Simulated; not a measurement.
**What SiPb (model cell, started as CsCl type) distorts into**

Aim: this structure of SiPb (model cell, started as CsCl type) is to be tested for unstable modes, and one is followed downhill.

Method: DFT LDA, scalar-relativistic, plane waves, PAW.

The structure was built from a prototype and need not be the compound's stable phase.

**1. Set-up**

It takes space group Pm-3m (No. 221, cubic). Conventional cell: a = 3.546 Å, b = 3.546 Å, c = 3.546 Å, α = 90.00°, β = 90.00°, γ = 90.00°. Nearest to Pb lie 8 Si at 3.07 Å. Nearest to Si lie 8 Pb at 3.07 Å. Farther neighbours are not listed.

**2. The dispersion**

The cell comes from relaxations at this level that are not shown. Stability and thermal properties need the whole zone. Linear response on a 4×4×4 q mesh gives force constants as far as a supercell of that size would.

Contents of input.yaml:

```yaml
crystal:
  lattice:
    - [3.5460626795, 0.0, 0.0]
    - [0.0, 3.5460626795, 0.0]
    - [0.0, 0.0, 3.5460626795]
  atoms:
    - { symbol: Pb, position: [0.0, 0.0, 0.0] }
    - { symbol: Si, position: [0.5, 0.5, 0.5] }
kpoints:
  mp_grid: { grid: [12, 12, 12] }
hamiltonian:
  xc: lda
scf:
  occupations: { method: methfessel_paxton, width: 0.15 }
output:
  eigenvalues: true
phonons:
  method: dfpt
  qmesh: [4, 4, 4]
  temperatures: { t_max: 1000, t_step: 50 }
  qpath:
    path:
      - [[0.0, 0.0, 0.0], [0.0, 0.5, 0.0], [0.5, 0.5, 0.0], [0.0, 0.0, 0.0], [0.5, 0.5, 0.5], [0.0, 0.5, 0.0]]
      - [[0.5, 0.5, 0.5], [0.5, 0.5, 0.0]]
    npoints: 10
```

Command:

```
dft run input.yaml --threads 4 --pin off --max-ram 7168MiB --backend cpu --events-out ev --progress --plain --runs-dir out
```

Numbers of over 12 decimals in the logs are rounded to 6 here.

The program printed:

```text
Engine: dft, aarch64-unknown-linux-gnu
Pseudopotentials: kind: paw
Pseudopotential: Pb, paw, valence charge 14, recommended cutoff 420 eV (normal), Pb.paw
Pseudopotential: Si, paw, valence charge 4, recommended cutoff 420 eV (normal), Si.paw
Functional definition: SPW92
  exchange = slater_x
  correlation = pw_c
Crystal: 2 atoms, lattice volume = 44.590 Å³
Basis set: ecut = 420 eV, 895 PW (Γ), exchange–correlation on 48×48×48 points (8 copies of the dense FFT grid, shifted against one another)
Bands: 13, of which v1, the nominal top of the filled ones, is band 9 counted from 1 (8 counted from 0)
Symmetry: 48 space group operations
k-points: 84 of 1728
Non-local potential: Pb, projectors of the file, l = 0: 2, l = 1: 2, l = 2: 2, l = 3: 2
Non-local potential: Si, projectors of the file, l = 0: 2, l = 1: 2, l = 2: 2
PAW form: soft (Blöchl's): semilocal exchange-correlation on the pseudo side does not see the compensation charge
PAW frozen core: Pb, regenerated for the run's functional, and the local potential with it (the file was generated under x = pbe(κ = 0.804, μ = 0.219515), c = pbe(β = 0.066725))
PAW frozen core: Si, regenerated for the run's functional, and the local potential with it (the file was generated under x = pbe(κ = 0.804, μ = 0.219515), c = pbe(β = 0.066725))
PAW one-centre angular grid: Pb, 590 points (default); XC on 64 Gauss nodes
PAW one-centre angular grid: Si, 110 points (default); XC on 64 Gauss nodes
Initial density: superposition of atomic densities (neutral atoms: chi_scale 0, normalization atom), corrected by the library's trained network
Initial wavefunctions: pseudopotential atomic-orbital guess
Functional: x = slater, c = lda
SCF iter   1: F=—  HF=-12209.945016 eV  |F-HF|=—  |Δ(HF+E_count)|=         —  Δρ=4.82e-3  dr2=6.85e-3  ethr=1.77e-3  ⟨swp⟩=7.6  Hψ=15599  notcnv=0  defer=23
automatic band count: the SCF goes on with 17 bands, as 13 were too few: the levels above may hold too much charge
preconditioner: auto → none  [metal: Δε(μ)=0.070 eV  Ē_g=18.591 eV  σ=0.150 eV  W_gap=0.38  n_scr=6 (ndim 8)  ℏωp=23.6 eV  f_vac=0.000  D(μ)=0.96/eV (n_scr^D=6)  sad-step TF]
SCF iter   2: F=—  HF=-12209.943254 eV  |F-HF|=—  |Δ(HF+E_count)|=   1.76e-3  S|Δr|=    0.00e0  Δρ=2.69e-3  dr2=2.39e-3  ethr=3.80e-5  ⟨swp⟩=1.3  Hψ=2127  notcnv=0  defer=23
SCF iter   3: F=—  HF=-12209.942496 eV  |F-HF|=—  |Δ(HF+E_count)|=   7.58e-4  S|Δr|=    0.00e0  Δρ=3.84e-4  dr2=9.82e-5  ethr=1.33e-5  ⟨swp⟩=2.0  Hψ=1966  notcnv=0  defer=23
SCF iter   4: F=—  HF=-12209.942469 eV  |F-HF|=—  |Δ(HF+E_count)|=   2.68e-5  S|Δr|=    0.00e0  Δρ=1.27e-4  dr2=1.65e-5  ethr=5.46e-7  ⟨swp⟩=2.0  Hψ=1507  notcnv=0  defer=23
SCF iter   5: F=—  HF=-12209.942465 eV  |F-HF|=—  |Δ(HF+E_count)|=   3.90e-6  S|Δr|=    0.00e0  Δρ=6.42e-5  dr2=2.42e-6  ethr=9.15e-8  ⟨swp⟩=2.5  Hψ=2034  notcnv=0  defer=23
SCF iter   6: F=—  HF=-12209.942464 eV  |F-HF|=—  |Δ(HF+E_count)|=   1.01e-6  S|Δr|=    0.00e0  Δρ=3.31e-5  dr2=5.76e-7  ethr=1.34e-8  ⟨swp⟩=1.0  Hψ=1246  notcnv=0  defer=23
SCF iter   7: F=—  HF=-12209.942464 eV  |F-HF|=—  |Δ(HF+E_count)|=   5.25e-7  S|Δr|=    0.00e0  Δρ=4.98e-6  dr2=1.27e-8  ethr=3.20e-9  ⟨swp⟩=2.5  Hψ=1875  notcnv=0  defer=23
SCF iter   8: F=—  HF=-12209.942464 eV  |F-HF|=—  |Δ(HF+E_count)|=   5.98e-9  S|Δr|=    0.00e0  Δρ=2.60e-7  dr2=3.87e-11  ethr=7.05e-11  ⟨swp⟩=2.1  Hψ=1985  notcnv=0  defer=23
SCF iter   9: F=-12209.942464 eV  HF=-12209.942464 eV  |F-HF|=1.82e-12  |Δ(HF+E_count)|=  1.27e-11  S|Δr|=    0.00e0  Δρ=9.79e-9  dr2=6.17e-14  ethr=1.00e-12  ⟨swp⟩=10.3  Hψ=7698  notcnv=0
SCF 1 converged in 9 iterations: F = -12209.942464 eV  dr2 = 6.17e-14
  greatest PAW one-centre occupation: 0.979 electrons in one spin orbital (limit 2), on the Pb atom at site 0 (counted from 0), in its partial waves of l = 2
Initial density: read from a saved state, or passed on in memory by an earlier SCF of this step, an earlier step, the calling program or the single point that the run made first
iter 1 solved again at ethr=2.12e-7 eV; its pass at ethr=3.10e-3 eV (dr2=3.82e-5 eV) is discarded
SCF iter   1: F=—  HF=-12209.942465 eV  |F-HF|=—  |Δ(HF+E_count)|=         —  Δρ=3.46e-7  dr2=2.59e-11  ethr=2.12e-7  ⟨swp⟩=3.6  Hψ=10088  notcnv=0
eigensolver tolerance schedule: the retry pair's looser diagonalisation over-reported the residual by 1472416.46 of it (diagonalisation noise at an unbounded share of the residual, at the tolerance the schedule requests for it); recorded, not acted on — ethr = c·dr2/N_el stays at c = 1.0e-1
preconditioner: auto → none  [metal: Δε(μ)=0.064 eV  Ē_g=15.134 eV  σ=0.150 eV  W_gap=0.35  n_scr=6 (ndim 8)  ℏωp=23.6 eV  f_vac=0.000  D(μ)=0.95/eV (n_scr^D=6)]
SCF iter   2: F=—  HF=-12209.942464 eV  |F-HF|=—  |Δ(HF+E_count)|=   1.60e-6  S|Δr|=    0.00e0  Δρ=2.50e-7  dr2=1.56e-11  ethr=1.00e-12  ⟨swp⟩=3.3  Hψ=2423  notcnv=0
SCF iter   3: F=-12209.942464 eV  HF=-12209.942464 eV  |F-HF|=3.64e-12  |Δ(HF+E_count)|=  9.09e-12  S|Δr|=    0.00e0  Δρ=1.44e-7  dr2=4.65e-12  ethr=1.00e-12  ⟨swp⟩=3.7  Hψ=3619  notcnv=0
SCF 2 converged in 3 iterations: F = -12209.942464 eV  dr2 = 4.65e-12
phonons: the bands overlap, so this run is a metal and interpolates without the dipole-dipole term. If the crystal is really an insulator or semiconductor, its LO-TO splitting is missing
NSCF: frozen V_eff on 84 k-points
NSCF: frozen V_eff on 196 k-points
DFPT response loops at q = (0, 0, 0) (fractional): preconditioner auto → Kerker (q_TF=auto, 2.345 Å⁻¹) (partly filled bands, converged f_vac=0.000); β = 1.00, the filter's whole step (`scf.mixing.beta` (0.50) is not read by the response loops under this deck's `scf.mixing.preconditioner`; to damp them name `kerker` or `kerker_dos`, under which they read `scf.mixing.beta`, and type it under 1.00, their step now; both keys bind the ground state too); Broyden in place of MSR1
NSCF: frozen V_eff on 1176 k-points
DFPT response loops at q = (0, 0, 0.25) (fractional): mixed as the last ones told, above
NSCF: frozen V_eff on 686 k-points
DFPT response loops at q = (0, 0, -0.5) (fractional): mixed as the last ones told, above
NSCF: frozen V_eff on 2016 k-points
DFPT response loops at q = (0, 0.25, 0.25) (fractional): mixed as the last ones told, above
NSCF: frozen V_eff on 1176 k-points
DFPT response loops at q = (0, 0.25, -0.5) (fractional): mixed as the last ones told, above
NSCF: frozen V_eff on 686 k-points
DFPT response loops at q = (0, -0.5, -0.5) (fractional): mixed as the last ones told, above
NSCF: frozen V_eff on 1872 k-points
DFPT response loops at q = (0.25, 0.25, 0.25) (fractional): mixed as the last ones told, above
NSCF: frozen V_eff on 2016 k-points
DFPT response loops at q = (0.25, 0.25, -0.5) (fractional): mixed as the last ones told, above
NSCF: frozen V_eff on 1176 k-points
DFPT response loops at q = (0.25, -0.5, -0.5) (fractional): mixed as the last ones told, above
NSCF: frozen V_eff on 392 k-points
DFPT response loops at q = (-0.5, -0.5, -0.5) (fractional): mixed as the last ones told, above
SCF converged after 9 iterations
Stability not checked: this state was not tested for a lower state beside it, because cold or Methfessel-Paxton smearing, or corrected tetrahedra, fill the levels in a way that the test cannot read (fill_not_monotonic; see scf.lower_state_search)
Free energy (F): -12209.942464 eV
Harris-Foulkes:  -12209.942464 eV  (|F-HF|=1.82e-12)
Internal energy: -12209.944051 eV  (E = F + TS)
E sigma→0 (E₀):  -12209.942860 eV
Entropy (-TS):   0.001587 eV (0.793 meV/atom)
Fermi energy:    10.644104 eV
--- Per-component energies (eV) ---
  E_band       = -18.185118
  E_kinetic    = 329.279510
  E_local      = -1100.132684  (includes V_loc(G=0)·N_el)
  E_nonlocal   = 381.171846
  E_hartree    = 446.229674
  E_xc         = -274.178150
  E_vxc        = -180.891255  (∫ρ·V_xc dr)
  E_paw        = -10588.676948  (= ΣΔE_a)
  E_vpaw       = -340.071932  (= ΣTr[D̂ρ^β])
  E_aug_tail   = 0.000052  (compensation charges beyond the density's cutoff)
  E_ewald      = -1403.643969
  E_core_change = 0.006617  (= ΣΔE_core)
  E_smearing   = 0.001587  (= −TS)
  E_closure    = -0.000000  (closes the sum)
  Σ components = -12209.942464   (vs F -12209.942464, Δ=0.00e0)
--- Band table (eV; the first three rows and the last of 84) ---
  k-point 0: bands = [... 5 lower, -1.9803, 7.7691, 10.0589, 10.0589, 10.0589, 14.7231, 14.7231, 19.4898, ... 4 higher]
  k-point 1: bands = [... 5 lower, -1.8946, 7.2796, 10.1525, 10.1525, 10.1730, 14.7685, 15.2667, 19.0164, ... 4 higher]
  k-point 2: bands = [... 5 lower, -1.6369, 6.1738, 10.4302, 10.4302, 10.4371, 14.9016, 16.4622, 17.9937, ... 4 higher]
  k-point 83: bands = [... 5 lower, 4.3415, 5.2458, 8.9111, 8.9111, 8.9111, 9.1991, 9.1991, 9.1991, ... 4 higher]
--- Phonons (Γ-DFPT): 2 representative perturbations + reference (Σ response iterations 6) ---
  ASR residual: 5.486e-6 → 0.000e0 eV/Å²; symmetrization residual: 6.239e-6 eV/Å²
  ASR residual per site (eV/Å²): 5.49e-6 3.28e-7
  Γ frequencies (cm⁻¹): 0.00 0.00 0.00 127.04 127.04 127.04
--- Phonons (arbitrary-q DFPT): 10 irreducible q on the 4×4×4 mesh ---
  q = [0.0000, 0.0000, 0.0000] (star 1, of the zone-centre solve; hermiticity 8.50e-6, symmetrization 9.33e-12): -0.00 0.00 0.00 127.04 127.04 127.04
  q = [0.0000, 0.0000, 0.2500] (star 6, 4 solved perturbations in 1848 linear systems a pass and spin channel, the states on 588 of 1728 k-point pairs; hermiticity 1.23e-6, symmetrization 5.00e-12): 28.06 28.06 61.05 113.57 113.57 128.07
  q = [0.0000, 0.0000, -0.5000] (star 3, 4 solved perturbations in 1078 linear systems a pass and spin channel, the states on 343 of 1728 k-point pairs; hermiticity 1.34e-8, symmetrization 7.08e-9): 49.52 49.52 77.12 91.85 134.25 134.25
  q = [0.0000, 0.2500, 0.2500] (star 12, 4 solved perturbations in 3108 linear systems a pass and spin channel, the states on 1008 of 1728 k-point pairs; hermiticity 5.51e-6, symmetrization 1.50e-12): -16.47 33.74 50.52 109.70 113.28 126.27
  q = [0.0000, 0.2500, -0.5000] (star 12, 6 solved perturbations on 588 of 1728 k-point pairs; hermiticity 1.68e-6, symmetrization 7.73e-10): -26.44 37.32 45.29 99.07 109.91 124.79
  q = [0.0000, -0.5000, -0.5000] (star 3, 4 solved perturbations in 1078 linear systems a pass and spin channel, the states on 343 of 1728 k-point pairs; hermiticity 3.67e-6, symmetrization 1.52e-12): -49.04 -49.04 -3.54 37.79 106.75 106.75
  q = [0.2500, 0.2500, 0.2500] (star 8, 2 solved perturbations on 936 of 1728 k-point pairs; hermiticity 3.31e-6, symmetrization 2.54e-12): -28.44 44.37 44.37 112.67 112.67 122.17
  q = [0.2500, 0.2500, -0.5000] (star 12, 4 solved perturbations in 3108 linear systems a pass and spin channel, the states on 1008 of 1728 k-point pairs; hermiticity 1.43e-6, symmetrization 2.07e-8): -29.74 12.24 65.37 98.04 112.91 114.81
  q = [0.2500, -0.5000, -0.5000] (star 6, 4 solved perturbations in 1848 linear systems a pass and spin channel, the states on 588 of 1728 k-point pairs; hermiticity 1.54e-6, symmetrization 3.21e-9): 40.05 40.05 52.85 62.50 123.72 123.72
  q = [-0.5000, -0.5000, -0.5000] (star 1, 2 solved perturbations on 196 of 1728 k-point pairs; hermiticity 3.97e-10, symmetrization 1.99e-10): 87.64 87.64 87.64 170.66 170.66 170.66
  sum rule: each row above includes the acoustic sum rule's correction from the zone centre's row sums; it moved no ω² by more than (0.08 cm⁻¹)²
  mesh force constants: q→R imaginary residual 2.54e-18; ASR residual 5.486e-6 → 0.000e0 eV/Å²; symmetrization residual 3.553e-15 eV/Å²
  interpolated dispersion: 62 rows × 6 modes
  density of states and harmonic sums: on the 20×20×20 q-mesh, interpolated from the force constants of a 4×4×4 supercell (no non-analytic term)
  largest difference from the sums on the solved wave vectors: F 4.32e-2 eV, S 5.18e-5 and C_V 8.56e-6 eV/K
  zero-point energy: 0.026674 eV/cell   skipped modes (ω ≤ 0): 223, of them read as no rigid motion or as one in doubt: 220 (7.754e-1 modes/cell left out, lowest -49.04 cm⁻¹)   left out of the sums: 1.29e-1 of the cell's modes: C_V's classical limit lies that fraction below 3 k_B per atom; for a crystal, a wire or a layer, F and S can be off by more, and a phonons.interpolated_qmesh denser along its periods is the remedy for the sampling
```

Elapsed: 3.4 min, on 4 threads of Arm Neoverse V1, shared host; peak memory 1.8 GiB.

Numbers from this step:

```yaml
volume_per_atom: 22.30 Å³
gap_on_the_k_mesh: 0 eV
sum_rule_residual_before_enforcement: 5.49e-6 eV/Å²
lowest_frequency_on_the_path: -49.04 cm⁻¹
point_group: m-3m
highest_frequency_on_the_path_or_at_a_solved_wavevector: 170.7 cm⁻¹
highest_optical_mode_at_the_zone_centre_no_lo_to_term: 127.0 cm⁻¹
lowest_optical_zone_centre_mode: 127.0 cm⁻¹
lowest_mode_on_the_q_mesh_acoustic_modes_at_gamma_apart: -49.04 cm⁻¹
```

Frequencies (cm⁻¹) solved at each irreducible wavevector; negative means imaginary. Frequencies by wavevector, by row:

```csv
q in reciprocal lattice units,star,mode 1,mode 2,mode 3,mode 4,mode 5,mode 6
0 0 0,1,0,0,0,127,127,127
0 0 0.25,6,28.1,28.1,61,113.6,113.6,128.1
0 0 -0.5,3,49.5,49.5,77.1,91.8,134.2,134.2
0 0.25 0.25,12,-16.5,33.7,50.5,109.7,113.3,126.3
0 0.25 -0.5,12,-26.4,37.3,45.3,99.1,109.9,124.8
0 -0.5 -0.5,3,-49,-49,-3.5,37.8,106.8,106.8
0.25 0.25 0.25,8,-28.4,44.4,44.4,112.7,112.7,122.2
0.25 0.25 -0.5,12,-29.7,12.2,65.4,98,112.9,114.8
0.25 -0.5 -0.5,6,40,40,52.9,62.5,123.7,123.7
-0.5 -0.5 -0.5,1,87.6,87.6,87.6,170.7,170.7,170.7
```

Interpolated from a 4×4×4 q mesh. The phonon branches at the labelled points (cm⁻¹):

```csv
point,branch 1,branch 2,branch 3,branch 4,branch 5,branch 6
Γ,0,0,0,127,127,127
halfway,28,28,61,114,114,128
X,50,50,77,92,134,134
halfway,-26,37,45,99,110,125
M,-49,-49,-4,38,107,107
halfway,-16,34,50,110,113,126
Γ,0,0,0,127,127,127
halfway,-28,44,44,113,113,122
R,88,88,88,171,171,171
halfway,-30,12,65,98,113,115
X,50,50,77,92,134,134
jump to R,88,88,88,171,171,171
halfway,40,40,53,62,124,124
M,-49,-49,-4,38,107,107
```

The phonon branches as a text plot (rows in cm⁻¹):

```
    166 |                                     ***         *
    157 |                                    *
    148 |                                        *         *
    139 |       *                           *    *       *  *
    130 |****  * ***         *******        *     *   ***  *
    120 | ** **   * *     ***  *** *********       * * *     *
    111 |   * *    *************        ****      *****       ***
    102 |         *        **                      *** *
     93 |      ***                                      **  *
     84 |           *     *                  *****        *
     75 |     ****   *                      *    **     ** *
     65 |   **    *      *                 *       *** *    **
     56 |          *  *       **         ** *     *   **    **
     47 |      ****     *    *      *** *         *     **
     38 |  * **    *   *   ***  *                       *    *
     29 | * *       **    *   *    *   *           * *        * *
     20 |*        *   *  *     * *                     *       *
     11 |  *            * *     *    **             *          **
      1 |**                      **
     -8 |          *   *       **  **                 *
    -17 |            *     ****                    * *        *
    -26 |                 *             *  *        *
    -35 |           * *  *                                    *
    -44 |            ****                **                    **
         Γ      X      M          Γ            R        X|R     M
```

Symmetry leaves 10 wavevectors to solve. The lowest mode among them, the acoustic zeros apart, lies at q = (0, -0.5, -0.5) and is imaginary, 49.0i cm⁻¹, so the energy falls along it.

**3. The mode frozen in, largest atomic shift 0 Å**

The mode followed lies at q = (0, -0.5, -0.5) with frequency 49.0i cm⁻¹ and is 2-fold degenerate, the softest among the wavevectors solved. At small amplitude the distorted cell has space group no. 65 by a symmetry search on the positions. The undistorted cell that holds it gives the zero of energy on the same k mesh.

System of this step: SiPb (model cell, started as CsCl type). Symmetry: Pm-3m, No. 221, cubic system. The conventional cell has a = 3.546 Å, b = 3.546 Å, c = 3.546 Å, α = 90.00°, β = 90.00°, γ = 90.00°. Nearest to Pb lie 8 Si at 3.07 Å. Nearest to Si lie 8 Pb at 3.07 Å. Farther neighbours are not listed.

Contents of input.yaml:

```yaml
crystal:
  lattice:
    - [-3.5460626795, 0.0, 0.0]
    - [0.0, -3.5460626795, -3.5460626795]
    - [0.0, -3.5460626795, 3.5460626795]
  atoms:
    - { symbol: Pb, position: [1.0, 0.5, 0.5] }
    - { symbol: Pb, position: [1.0, 1.0, 1.0] }
    - { symbol: Si, position: [0.5, 0.0, 0.5] }
    - { symbol: Si, position: [0.5, 0.5, 0.0] }
kpoints:
  mp_grid: { grid: [10, 8, 8] }
hamiltonian:
  xc: lda
scf:
  occupations: { method: methfessel_paxton, width: 0.15 }
output:
  forces: true
  stress: true
  eigenvalues: true
```

The program printed:

```text
[...]
Crystal: 4 atoms, lattice volume = 89.180 Å³
Basis set: ecut = 420 eV, 1767 PW (Γ)
Bands: 22, of which v1, the nominal top of the filled ones, is band 18 counted from 1 (17 counted from 0)
Symmetry: 32 space group operations
[...]
k-points: 90 of 640
[...]
k-point 0: bands = [... 14 lower, 5.7054, 7.7731, 10.0605, 10.0611, 10.0611, 13.2839, 14.7225, 14.7245, ... 4 higher]
  k-point 1: bands = [... 14 lower, 6.6327, 7.2867, 9.7139, 10.1656, 10.5718, 13.2253, 14.9268, 15.1920, ... 4 higher]
  k-point 2: bands = [... 14 lower, 6.4133, 8.2813, 8.9440, 10.4755, 11.4872, 12.9344, 15.1271, 15.5322, ... 4 higher]
  k-point 89: bands = [... 14 lower, 5.7044, 5.7044, 5.7047, 5.7047, 13.2852, 13.2852, 16.2989, 16.2989, ... 4 higher]
[key lines of the parts left out:]
SCF converged after 7 iterations
Free energy (F): -24419.858818 eV
Fermi energy:    10.529560 eV
P = ⅓ Tr σ = 0.4644 GPa (4.644 kbar)
```

The job ended after 3.7 s (4 threads; peak memory 0.46 GiB; 14 s of CPU time).

Numbers from this step:

| Quantity | Value |
| --- | --- |
| pressure | 0.4644 GPa |
| energy from the undistorted cell | 0 meV/atom |

The run ends at a pressure of 0.46 GPa.

**4. The mode frozen in, largest atomic shift 0.45 Å**

The atoms are moved along the unstable eigenvector, the largest shift by 0.45 Å, with the cell fixed.

input.yaml, the sections that differ from step 3:

```yaml
crystal:
  lattice:
    - [-3.5460626795, 0.0, 0.0]
    - [0.0, -3.5460626795, -3.5460626795]
    - [0.0, -3.5460626795, 3.5460626795]
  atoms:
    - { symbol: Pb, position: [1.0, 0.4787966087, 0.5212033913] }
    - { symbol: Pb, position: [1.0, 1.0212033913, 0.9787966087] }
    - { symbol: Si, position: [0.5, -0.0634506551, 0.4365493449] }
    - { symbol: Si, position: [0.5, 0.5634506551, 0.0634506551] }
# kpoints, hamiltonian, scf, output: as in step 3
```

The program printed:

```text
[...]
Crystal: 4 atoms, lattice volume = 89.180 Å³
Basis set: ecut = 420 eV, 1767 PW (Γ)
Bands: 22, of which v1, the nominal top of the filled ones, is band 18 counted from 1 (17 counted from 0)
Symmetry: 8 space group operations
[...]
k-points: 126 of 640
[...]
--- Band table (eV; the first three rows and the last of 126) ---
  k-point 0: bands = [... 14 lower, 6.0548, 8.4312, 9.8728, 10.0453, 10.6550, 12.9166, 13.6667, 14.6253]
  k-point 1: bands = [... 14 lower, 6.6462, 7.9769, 9.7971, 9.9683, 10.9730, 13.3673, 13.5847, 14.8941]
  k-point 2: bands = [... 14 lower, 6.9130, 8.3645, 8.9385, 10.2425, 11.8739, 13.2115, 13.9401, 15.3048]
  k-point 125: bands = [... 14 lower, 5.5795, 5.6549, 6.0033, 6.6024, 13.3880, 14.1275, 14.5746, 16.0829]
[key lines of the parts left out:]
SCF converged after 6 iterations
Free energy (F): -24419.972592 eV
Fermi energy:    10.506228 eV
P = ⅓ Tr σ = 2.2224 GPa (22.224 kbar)
```

Run time: 3.7 s. Hardware: 4 threads; peak memory 0.48 GiB; 14 s of CPU time.

Numbers from this step:

- pressure: 2.222 GPa
- energy from the undistorted cell: -28.58 meV/atom

The energy, extrapolated to zero smearing, is -28.58 meV/atom against the undistorted cell.

The run ends at a pressure of 2.22 GPa, with forces up to 0.28 eV/Å.

[end of part 1 of 3]

[Logs are printed without paths, hosts, clocks, repeated set-up lines and the standing remarks that a program may print on its own settings, such as how far it seeks lower states.]

[Hosts, paths, dates, database ids (printed as entryN), source tags and the programs' standing remarks are cut or masked in the printed files.]
